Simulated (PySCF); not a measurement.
Gas-phase reaction: SnF₄ + 2 ClO → SnF₂ + 2 ClF + O₂

Computed with PySCF (xtb for GFN2) and rigid-rotor harmonic-oscillator thermochemistry at 1 bar. † marks an energy on the PBE0/def2-TZVP geometry and frequencies; other levels use their own. Open shells (unrestricted): ClO (multiplicity 2, electronic degeneracy 4), O₂ (multiplicity 3); the rest are closed-shell singlets. GFN2 has no spin-polarisation term. Spin-orbit splitting is ignored; it lowers the true energy and changes the entropy of ClO. Sn: scalar-relativistic def2 core potential, no spin-orbit coupling. The harmonic model lacks anharmonicity and excited electronic states, which grow with temperature; levels with a mode under 35 cm⁻¹ are left out.

```csv
level,"ΔE electronic, kJ","ΔH°(298 K), kJ","ΔS°(298 K), J/K","ΔG°(2000 K), kJ"
GFN2-xTB,-10,-11,120,-221
PBE/def2-TZVP†,194,192,144,-71
PBE0/def2-QZVP†,222,220,144,-43
LDA/def2-TZVP†,204,203,144,-60
ωB97X-V/def2-TZVP†,221,219,144,-44
```
ΔH° is lowest at GFN2-xTB and highest at PBE0/def2-QZVP†. No reference value is set beside these.
